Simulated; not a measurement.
# 2H-YCl2 monolayer in a perpendicular field, part 2 of 2

Aim: how the 2H-YCl2 monolayer screens a field along its normal, and what the field does to its bands. A positive field points along +c.

Plane-wave DFT, PBE-D3(BJ), built-in PAW.

So far. Step 2 (Relaxing the slab): The lattice constant a goes from 3.745 to 3.692 Å.

## (3) Atoms held, field 0

A sawtooth potential applies the field, turning back in the middle of the vacuum. With the dipole correction the typed value is the field outside the slab. The induced dipole is small, so the SCF threshold is tight.

The cell differs from the one that the last finished run ended in (c 38.398 → 21.452 Å).

input.yaml

```yaml
crystal:
  lattice:
    - [3.6924414438, 0.0, 0.0]
    - [-1.8462207219, 3.1977480923, 0.0]
    - [0.0, 0.0, 21.4520174928]
  atoms:
    - { symbol: Cl, position: [0.3333333333, 0.6666666667, 0.4195409594], spin: 0.03 }
    - { symbol: "Y", position: [0.0, 0.0, 0.5], spin: 0.34 }
    - { symbol: Cl, position: [0.3333333333, 0.6666666667, 0.5804590406], spin: 0.03 }
magnetization:
  spin_polarized: true
kpoints:
  mp_grid: { grid: [12, 12, 1] }
  band_path:
    path: [[0, 0, 0], [0.5, 0, 0], [0.33333333, 0.33333333, 0], [0, 0, 0]]
    npoints: 16
hamiltonian:
  xc: pbe
  dispersion: d3bj
scf:
  occupations: { method: fermi_dirac, width: 0.02585 }
  convergence: { dr2_threshold: 1.0e-10 }
efield:
  axis: 3
  dipole_correction: true
  ramp_position: 0.97
  ramp_width: 0.06
  amplitude: 0
output:
  dos: { projected: true, e_range: [-6, 5] }
  write_potential: true
  write_density: true
  volumetric_format: npy
  elf: true
```

On the command line:

```console
dft run input.yaml --threads 2 --pin off --max-ram 3072MiB --backend cpu --events-out ev --progress --plain --runs-dir out
```

Numbers of over 12 decimals in the logs are rounded to 6 here.

The log of the run:

```text
[...]
Crystal: 3 atoms, lattice volume = 253.295 Å³
Basis set: ecut = 420 eV, 4955 PW (Γ)
Bands: 17, of which v1, the nominal top of the filled ones, is band 13 counted from 1 (12 counted from 0)
Symmetry: 6 space group operations
k-points: 19 of 144 (time reversal used)
[...]
Starting moments: Σ|m| = 0.4 μB on 3 of 3 sites
[...]
SCF iter   1: F=—  HF=-6013.270988 eV  |F-HF|=—  |Δ(HF+E_count)|=         —  Δρ=6.48e-3 (↑6.29e-3 ↓6.48e-3)  dr2=1.01e0  dr2_m=4.61e-3  M=0.305 μB ∫|m|=0.308 μB  β_m=1.00  ethr=3.10e-3  p=0.000 e·Å  D=9.69e-15 V/Å  ΔV_dip=-0.00 eV  dr2_dipole=2.49e-10  V_vac-E_F(+/−)=5.05/5.05 eV  ⟨swp⟩=9.1  Hψ=4371  notcnv=0
[...]
efield: sawtooth ramp at fractional position 0.9700 (set: `efield.ramp_position`, or a place that a band, a saddle search or an elastic batch's reference lends), width 0.0600; the density the first Hamiltonian is built on has a dipole p = 0.000 e·Å; the dipole correction subtracts the counter field D = 9.69e-15 V/Å, which shifts the + side's vacuum level by -0.00 eV against the − side's; the planar-averaged density in the ramp window peaks in size at 1.5e-7 e/Å³
[...]
SCF iter   2: F=—  HF=-6013.658161 eV  |F-HF|=—  |Δ(HF+E_count)|=   3.87e-1  Δρ=4.11e-3 (↑4.11e-3 ↓3.70e-3)  dr2=2.58e-1  dr2_m=6.47e-3  M=0.551 μB ∫|m|=0.554 μB  β_m=0.30  ethr=3.10e-3  p=-0.000 e·Å  D=-1.52e-5 V/Å  ΔV_dip=0.00 eV  dr2_dipole=2.04e-9  V_vac-E_F(+/−)=4.48/4.48 eV  ⟨swp⟩=2.3  Hψ=1235  notcnv=0  κ⁻¹=1.0e0(r=1)
[...]
density mixer auto → broyden: gapped, with few screened modes (density of states about μ 0.79 of a free-electron gas's, 12 screened modes)
SCF iter   3: F=—  HF=-6014.086583 eV  |F-HF|=—  |Δ(HF+E_count)|=   4.28e-1  Δρ=3.63e-3 (↑3.63e-3 ↓3.41e-3)  dr2=2.79e-2  dr2_m=2.09e-2  M=0.900 μB ∫|m|=0.903 μB  β_m=0.42  ethr=1.03e-3  p=0.000 e·Å  D=6.35e-6 V/Å  ΔV_dip=-0.00 eV  dr2_dipole=8.90e-10  V_vac-E_F(+/−)=3.90/3.90 eV  ⟨swp⟩=2.1  Hψ=1066  notcnv=0  κ⁻¹=7.2e-3(r=2)
[...]
SCF iter  14: F=-6014.276072 eV  HF=-6014.276072 eV  |F-HF|=3.64e-12  |Δ(HF+E_count)|=  3.00e-10  Δρ=5.54e-8 (↑5.54e-8 ↓5.34e-8)  dr2=1.45e-11  dr2_m=3.34e-13  M=1.000 μB ∫|m|=1.013 μB  ethr=1.00e-12  p=-0.000 e·Å  D=-8.97e-9 V/Å  ΔV_dip=0.00 eV  dr2_dipole=1.82e-15  V_vac-E_F(+/−)=3.96/3.96 eV  ⟨swp⟩=1.6  Hψ=1843  notcnv=0
SCF 1 converged in 14 iterations: F = -6014.276072 eV  dr2 = 1.45e-11
[...]
this state was not tested for a lower state beside it, because the mixer in use, unlike msr1, does not test its closes by its own steps (another_mixer; see scf.mixing.algorithm and scf.lower_state_search)
NSCF: frozen V_eff on 49 k-points
efield: sawtooth ramp at fractional position 0.9700 (kept from the solve that this one continues, or follows in the run), width 0.0600; the density the first Hamiltonian is built on has a dipole p = -0.000 e·Å; the dipole correction subtracts the counter field D = -8.97e-9 V/Å, which shifts the + side's vacuum level by +0.00 eV against the − side's; the planar-averaged density in the ramp window peaks in size at 2.0e-7 e/Å³
SCF converged after 14 iterations
Magnetization: 1.0000 μB (13.0000 up, 12.0000 down)
Absolute magnetization: 1.0131 μB (∫|ρ↑−ρ↓|, with the PAW one-centre terms)
[...]
Per-site moments (μB) at R_I (Å): [(0.029939, 1.131470), (0.339348, 1.131470), (0.029939, 1.131470)]
Free energy (F): -6014.276072 eV
[...]
Internal energy: -6014.276067 eV  (E = F + TS)
E sigma→0 (E₀):  -6014.276070 eV
Entropy (-TS):   -0.000005 eV (-0.002 meV/atom)
Fermi energy:    -0.411460 eV
Dipole field:    D = 0.000000 V/Å  (p = 0.000000 e·Å, saw-weighted, corrected)
Work function:   Φ+ = 3.9597 eV   Φ− = 3.9597 eV
Levels:          The Fermi level and band energies are counted from a zero that moves with the ramp; work functions are not
[...]
--- Band table (eV; the first three rows and the last of 38) ---
  k-point 0 ↑: bands = [... 9 lower, -5.2992, -5.0638, -5.0638, -0.5975, 0.9505, 0.9505, 0.9641, 2.0038]
  k-point 1 ↑: bands = [... 9 lower, -5.2919, -5.1139, -5.0859, -0.6503, 0.9432, 1.0302, 1.2378, 1.8646]
  k-point 2 ↑: bands = [... 9 lower, -5.2751, -5.2446, -5.1471, -0.8413, 1.0501, 1.2778, 1.7519, 1.9279]
  k-point 18 ↓: bands = [... 9 lower, -6.1053, -5.7515, -5.3579, 0.6845, 2.3199, 2.7742, 3.1567, 3.4990]
```

The job ended after 15 s (2 threads of Arm Neoverse V2, shared host; peak memory 0.54 GiB).

This step gave:

| Property | Result |
| --- | --- |
| total moment | 1.0000 μB |
| site moments | 0.02994, 0.3393, 0.02994 μB |
| dipole along the normal | 5.88e-8 e·Å |
| gap along the path | 0.4043 eV |
| ionisation energy, upper face | 4.146 eV |
| electron affinity, upper face | 3.741 eV |
| gap, the smaller of path and mesh | 0.4043 eV |

Running mean over a fixed 2.5 Å (it still follows the layers) of the planar mean; the ramp of the sawtooth is left out. Table of electron's electrostatic potential energy less the Fermi level by z:

| z (Å) | electron's electrostatic potential energy less the Fermi level (eV) |
| --- | --- |
| 3.0 | 3.96 |
| 3.5 | 3.96 |
| 4.0 | 3.96 |
| 4.5 | 3.96 |
| 5.0 | 3.96 |
| 5.5 | 3.96 |
| 6.0 | 3.95 |
| 6.5 | 3.89 |
| 7.0 | 3.58 |
| 7.5 | 2.24 |
| 8.0 | 0.0884 |
| 8.5 | -1.76 |
| 9.0 | -3.85 |
| 9.5 | -6.82 |
| 10.0 | -8.70 |
| 10.5 | -8.53 |
| 11.0 | -8.58 |
| 11.5 | -8.62 |
| 12.0 | -6.54 |
| 12.5 | -3.59 |
| 13.0 | -1.60 |
| 13.5 | 0.296 |
| 14.0 | 2.43 |
| 14.5 | 3.63 |
| 15.0 | 3.90 |
| 15.5 | 3.95 |
| 16.0 | 3.96 |
| 16.5 | 3.96 |
| 17.0 | 3.96 |
| 17.5 | 3.96 |
| 18.0 | 3.96 |

The density of states has structure finer than the step of the table below, so its rows give means over 0.25 eV, whole bins alone (the curve runs from -6 to 1.97 eV). Peaks (eV: height): total -5.940: 11.6, -5.310: 9.08, -4.870: 22.1, -4.790: 17.2, -0.730: 3.39, 0.530: 3.51, 1.360: 3.64; up -5.920: 6.57, -5.310: 4.67, -4.870: 11.0, -0.730: 3.39, 1.360: 3.64; down -5.940: 5.31, -5.810: 7.06, -5.260: 4.65, -4.870: 11.1, -4.790: 14.0, 0.530: 3.51.

Density of states against energy, zero at the Fermi level of the run, which the smearing sets inside the gap; means over each step; values in states/eV a cell:

| energy (eV) | total | up | down |
| --- | --- | --- | --- |
| -5.75 | 4.08 | 1.19 | 2.88 |
| -5.50 | 2.90 | 1.65 | 1.25 |
| -5.25 | 6.90 | 3.31 | 3.59 |
| -5.00 | 7.78 | 4.64 | 3.15 |
| -4.75 | 9.77 | 3.82 | 5.94 |
| -4.50 | 0.123 | 3.5e-4 | 0.122 |
| -4.25 | 0 | 0 | 0 |
| -4.00 | 0 | 0 | 0 |
| -3.75 | 0 | 0 | 0 |
| -3.50 | 0 | 0 | 0 |
| -3.25 | 0 | 0 | 0 |
| -3.00 | 0 | 0 | 0 |
| -2.75 | 0 | 0 | 0 |
| -2.50 | 0 | 0 | 0 |
| -2.25 | 0 | 0 | 0 |
| -2.00 | 0 | 0 | 0 |
| -1.75 | 0 | 0 | 0 |
| -1.50 | 0 | 0 | 0 |
| -1.25 | 0 | 0 | 0 |
| -1.00 | 0.454 | 0.454 | 0 |
| -0.75 | 2.15 | 2.15 | 0 |
| -0.50 | 1.06 | 1.06 | 0 |
| -0.25 | 0.373 | 0.373 | 0 |
| 0.00 | 0 | 0 | 0 |
| 0.25 | 0.838 | 0 | 0.838 |
| 0.50 | 1.94 | 0 | 1.94 |
| 0.75 | 1.11 | 0 | 1.11 |
| 1.00 | 0.200 | 0 | 0.200 |
| 1.25 | 0.357 | 0.357 | 0 |
| 1.50 | 1.12 | 1.12 | 0 |
| 1.75 | 0.975 | 0.975 | 0 |

Projected DOS per atom over height of the atomic layer and energy from the Fermi level. Layers: Cl Y Cl from below.

Values in states/eV, 22 rows by 3 columns, each cell a mean:
```
0.10 0.99 0.10
0.07 0.68 0.07
0.00 0.10 0.00
0.05 1.01 0.05
0.05 1.31 0.05
0.00 0.01 0.00
0.05 0.56 0.05
0.09 1.56 0.09
0.01 0.16 0.01
0.00 0.00 0.00
0.00 0.00 0.00
0.00 0.00 0.00
0.00 0.00 0.00
0.00 0.00 0.00
0.00 0.00 0.00
0.00 0.00 0.00
0.00 0.00 0.00
0.00 0.00 0.00
3.90 0.38 3.90
2.86 0.50 2.86
1.98 0.39 1.98
2.37 0.70 2.37
```
Columns: height of the atomic layer (Å) from 9 to 12.5; rows upwards: energy from the Fermi level (eV) from -5.96 to 1.96.

Projected DOS per atom, spin up over height of the atomic layer and energy from the Fermi level. Layers: Cl Y Cl from below.

Ten even steps from '0' (0.00 states/eV) to '9' (1.72 states/eV), each cell a mean:
```
040
030
000
000
000
000
030
090
000
000
000
000
000
000
000
000
000
000
909
818
616
616
```
Columns: height of the atomic layer (Å) from 9 to 12.5; rows upwards: energy from the Fermi level (eV) from -5.96 to 1.96.

Projected DOS per atom, spin down over height of the atomic layer and energy from the Fermi level. Layers: Cl Y Cl from below.

Ten even steps from '0' (0.00 states/eV) to '9' (2.18 states/eV), each cell a mean:
```
000
000
000
040
060
000
000
000
000
000
000
000
000
000
000
000
000
000
909
616
404
515
```
Columns: height of the atomic layer (Å) from 9 to 12.5; rows upwards: energy from the Fermi level (eV) from -5.96 to 1.96.

Deep bands are left out, so band numbers here count from the lowest band kept and differ from the log's. Electronic bands along the path, in eV, zero at the Fermi level of the run, which the smearing sets inside the gap; # counts the bands kept:

| point | up #7 | up #8 | up #9 | up #10 | down #7 | down #8 | down #9 | down #10 |
| --- | --- | --- | --- | --- | --- | --- | --- | --- |
| Γ | -0.19 | 1.36 | 1.36 | 1.38 | 0.86 | 1.89 | 2.04 | 2.04 |
| halfway | -0.68 | 1.77 | 2.11 | 2.21 | 0.49 | 2.32 | 2.44 | 2.78 |
| M | -0.95 | 2.44 | 3.03 | 3.47 | 0.22 | 2.74 | 3.61 | 3.66 |
| halfway | -0.65 | 2.52 | 2.85 | 3.34 | 0.59 | 3.14 | 3.21 | 3.54 |
| K | -0.28 | 2.09 | 2.93 | 3.12 | 1.10 | 2.73 | 3.19 | 3.57 |
| halfway | -0.70 | 1.61 | 2.44 | 2.65 | 0.53 | 2.14 | 2.66 | 3.20 |
| Γ | -0.19 | 1.36 | 1.36 | 1.38 | 0.86 | 1.89 | 2.04 | 2.04 |

Spin density in the ca plane at fractional y = 0.667, with atoms of Cl within 0.2 Å of it.

Ten even steps from '0' (-0.003 e/Å³) to '9' (0.078 e/Å³), each cell a mean:
```
00000000000000000000012589521000000000000000
00000000000000000000012599521000000000000000
00000000000000000000012488421000000000000000
00000000000000000000001355310000000000000000
00000000000000000011000122100011000000000000
00000000000000000111000001000011100000000000
00000000000000000111000000000012100000000000
00000000000000000011000011000011100000000000
00000000000000000001000123100010000000000000
00000000000000000000001356310000000000000000
```
Columns run along c (16.0 Å, from fractional 0.09 to 0.83 of the cell), rows up along a (3.7 Å). Atoms in or near the plane, at fractional coordinates: Cl at (0.42, 0.33), Cl at (0.58, 0.33).

ELF of down spins in the ca plane at fractional y = 0.667, with atoms of Cl within 0.2 Å of it. It is the smooth field of the valence electrons, not physical close to the nuclei.

Values, 6 rows by 16 columns, each cell a mean:
```
0.00 0.00 0.00 0.00 0.00 0.01 0.08 0.15 0.19 0.26 0.13 0.11 0.01 0.00 0.00 0.00
0.00 0.00 0.00 0.00 0.00 0.03 0.22 0.35 0.15 0.18 0.31 0.28 0.05 0.00 0.00 0.00
0.00 0.00 0.00 0.00 0.01 0.20 0.73 0.83 0.38 0.24 0.81 0.79 0.30 0.02 0.00 0.00
0.00 0.00 0.00 0.00 0.02 0.34 0.85 0.62 0.59 0.44 0.65 0.83 0.47 0.04 0.00 0.00
0.00 0.00 0.00 0.00 0.02 0.31 0.84 0.74 0.56 0.41 0.75 0.84 0.44 0.03 0.00 0.00
0.00 0.00 0.00 0.00 0.00 0.14 0.62 0.77 0.27 0.17 0.73 0.69 0.21 0.01 0.00 0.00
```
Columns run along c (16.0 Å, from fractional 0.09 to 0.83 of the cell), rows up along a (3.7 Å). Atoms in or near the plane, at fractional coordinates: Cl at (0.42, 0.33), Cl at (0.58, 0.33).

Electrostatic potential energy in the ca plane at fractional y = 0.667, with atoms of Cl within 0.2 Å of it. With pseudopotentials it is smooth inside the atoms' cores, unlike the true potential.

Ten even steps from '0' (-45 eV) to '9' (4 eV), each cell a mean:
```
99999999999999999999998777789999999999999999
99999999999999999999998766789999999999999999
99999999999999999999998777789999999999999999
99999999999999999998888888888889999999999999
99999999999999999974358888885347999999999999
99999999999999999830016899861003899999999999
99999999999999999820005899850002799999999999
99999999999999999840017899872004899999999999
99999999999999999985468888886457999999999999
99999999999999999999888888888899999999999999
```
Columns run along c (16.0 Å, from fractional 0.09 to 0.83 of the cell; values clipped at the 3rd and 97th percentile), rows up along a (3.7 Å). Atoms in or near the plane, at fractional coordinates: Cl at (0.42, 0.33), Cl at (0.58, 0.33).

The gap is 0.40 eV, with the valence edge 4.15 eV and the conduction edge 3.74 eV under the upper vacuum level.

## (4) Single point, field 0.1 V/Å

input.yaml: that of step 3 with these lines changed.

```diff
@@ -27,5 +27,4 @@
   ramp_width: 0.06
-  amplitude: 0
+  amplitude: 0.1
 output:
-  dos: { projected: true, e_range: [-6, 5] }
   write_potential: true
@@ -33,2 +32 @@
   volumetric_format: npy
-  elf: true
```

The log of the run:

```text
[...]
Crystal: 3 atoms, lattice volume = 253.295 Å³
Basis set: ecut = 420 eV, 4955 PW (Γ)
Bands: 17, of which v1, the nominal top of the filled ones, is band 13 counted from 1 (12 counted from 0)
Symmetry: 6 space group operations
k-points: 19 of 144 (time reversal used)
[...]
Starting moments: Σ|m| = 0.4 μB on 3 of 3 sites
[...]
k-point 0 ↑: bands = [... 9 lower, -5.3028, -5.0609, -5.0609, -0.5980, 0.9501, 0.9501, 0.9630, 2.0034]
  k-point 1 ↑: bands = [... 9 lower, -5.2966, -5.1099, -5.0848, -0.6508, 0.9426, 1.0299, 1.2359, 1.8637]
  k-point 2 ↑: bands = [... 9 lower, -5.2925, -5.2280, -5.1469, -0.8416, 1.0491, 1.2774, 1.7484, 1.9276]
  k-point 18 ↓: bands = [... 9 lower, -6.1042, -5.7505, -5.3570, 0.6841, 2.3195, 2.7737, 3.1561, 3.4987]
[key lines of the parts left out:]
SCF converged after 14 iterations
Magnetization: 1.0000 μB (13.0000 up, 12.0000 down)
Free energy (F): -6014.277555 eV
Fermi energy:    -0.411908 eV
Dipole field:    D = 0.021183 V/Å  (p = 0.029651 e·Å, saw-weighted, corrected)
```

Wall time 15 s (2 threads); peak memory 0.54 GiB; 30 s of CPU time.

The dipole is 0.0297 e·Å, and the gap 0.404 eV.

## (5) Single point, field -0.1 V/Å

input.yaml: that of step 4 with these lines changed.

```diff
@@ -27,3 +27,3 @@
   ramp_width: 0.06
-  amplitude: 0.1
+  amplitude: -0.1
 output:
```

The log of the run:

```text
[...]
Crystal: 3 atoms, lattice volume = 253.295 Å³
Basis set: ecut = 420 eV, 4955 PW (Γ)
Bands: 17, of which v1, the nominal top of the filled ones, is band 13 counted from 1 (12 counted from 0)
Symmetry: 6 space group operations
k-points: 19 of 144 (time reversal used)
[...]
Starting moments: Σ|m| = 0.4 μB on 3 of 3 sites
[...]
k-point 0 ↑: bands = [... 9 lower, -5.3028, -5.0609, -5.0609, -0.5980, 0.9501, 0.9501, 0.9630, 2.0034]
  k-point 1 ↑: bands = [... 9 lower, -5.2966, -5.1099, -5.0848, -0.6508, 0.9426, 1.0299, 1.2359, 1.8637]
  k-point 2 ↑: bands = [... 9 lower, -5.2925, -5.2280, -5.1469, -0.8416, 1.0491, 1.2774, 1.7484, 1.9276]
  k-point 18 ↓: bands = [... 9 lower, -6.1042, -5.7505, -5.3570, 0.6841, 2.3195, 2.7737, 3.1561, 3.4987]
[key lines of the parts left out:]
SCF converged after 14 iterations
Magnetization: 1.0000 μB (13.0000 up, 12.0000 down)
Free energy (F): -6014.277555 eV
Fermi energy:    -0.411908 eV
Dipole field:    D = -0.021183 V/Å  (p = -0.029651 e·Å, saw-weighted, corrected)
```

The job ended after 15 s (2 threads; peak memory 0.54 GiB).

The dipole is -0.0297 e·Å, and the gap 0.404 eV.

## (6) Response, atoms held

This step: plane-wave DFT, PBE-D3(BJ), built-in PAW; response to a field along the normal, atoms held.

The dipoles give the slope, and the difference of two potentials shows where the field is screened.

Numbers from this step:

```
equivalent conductor thickness p/(ε₀AE) : 4.544 Å
distance between the outer atoms        : 3.452 Å
```

The dipole of the cell by applied field:

| applied field (V/Å) | dipole of the cell (e·Å) |
| --- | --- |
| -0.1000 | -0.0297 |
| 0.0000 | 5.9e-8 |
| 0.1000 | 0.0297 |

The total moment stays at 1.000 μB for applied field from -0.1 to 0.1 V/Å.

Local field over the applied field, running mean. From the potentials at -0.1 and 0.1 V/Å; running mean over 2.5 Å. The local field over applied field by z:

z (Å), local field over applied field and a bar from the least value:
```
      4.5      0.999 ##############################
      5.0      0.998 ##############################
      5.5      0.995 ##############################
      6.0      0.984 #############################
      6.5      0.953 ############################
      7.0      0.877 ##########################
      7.5      0.744 #####################
      8.0      0.582 ###############
      8.5      0.421 #########
      9.0      0.290 ####
      9.5      0.207 #
     10.0      0.182 
     10.5      0.184 
     11.0      0.184 
     11.5      0.182 
     12.0      0.213 #
     12.5      0.301 ####
     13.0      0.435 #########
     13.5      0.598 ###############
     14.0      0.759 #####################
     14.5      0.887 ##########################
     15.0      0.958 ############################
     15.5      0.986 ##############################
     16.0      0.995 ##############################
     16.5      0.999 ##############################
     17.0      1.000 ##############################
```

Electrons, planar mean, per unit field. Table of induced electron density by z:

| z (Å) | induced electron density (e/Å³ per V/Å) |
| --- | --- |
| 4.5 | 2.1e-6 |
| 5.0 | 6.4e-6 |
| 5.5 | 2.0e-5 |
| 6.0 | 6.4e-5 |
| 6.5 | 2.1e-4 |
| 7.0 | 6.2e-4 |
| 7.5 | 0.00170 |
| 8.0 | 0.00334 |
| 8.5 | 0.00267 |
| 9.0 | 9.2e-4 |
| 9.5 | -2.3e-4 |
| 10.0 | -6.3e-4 |
| 10.5 | 2.2e-4 |
| 11.0 | -2.3e-4 |
| 11.5 | 7.2e-4 |
| 12.0 | 9.5e-5 |
| 12.5 | -0.00105 |
| 13.0 | -0.00287 |
| 13.5 | -0.00321 |
| 14.0 | -0.00155 |
| 14.5 | -5.6e-4 |
| 15.0 | -1.8e-4 |
| 15.5 | -5.7e-5 |
| 16.0 | -1.8e-5 |
| 16.5 | -5.8e-6 |
| 17.0 | -1.9e-6 |

By hand: between -0.1 and 0.1 V/Å the dipole changes by 0.05930 e·Å, a slope of 0.2965 e·Å²/V. A perfect conductor of thickness t has p = ε₀AEt, so t = 180.95 × 0.2965 / 11.807 = 4.54 Å (e/ε₀ = 180.95 V·Å, A in Å²).

The induced dipole is that of a conductor 4.54 Å thick.

## (7) What came out

```json
{
  "gap without field": "0.404 eV",
  "ionisation energy, upper face": "4.15 eV",
  "electron affinity, upper face": "3.74 eV",
  "equivalent conductor thickness, atoms held": "4.54 Å"
}
```

In words: The induced dipole equals that of a perfect conductor 4.54 Å thick, while the outer atoms lie 3.45 Å apart; an out-of-plane ε follows only once a thickness t is chosen, by 1 − 1/ε = 4.54 Å / t. The gap stays within 0.01 eV of 0.40 eV over the fields run, up to 0.1 V/Å in size. Semilocal functionals give gaps that are too small, and excitons are not included. The magnetic order is the one reached from the typed start; other orders were not compared. Spin-orbit coupling is left out.

[Logs are printed without paths, hosts, clocks, repeated set-up lines and the standing remarks that a program may print on its own settings, such as how far it seeks lower states.]

[Hosts, paths, dates, database ids (printed as entryN), source tags and the programs' standing remarks are cut or masked in the printed files.]

[Maps of the electrostatic potential energy from the program leave out the sawtooth potential of an applied field or a dipole correction, so their vacuum need not be flat; planar profiles and work functions include it.]
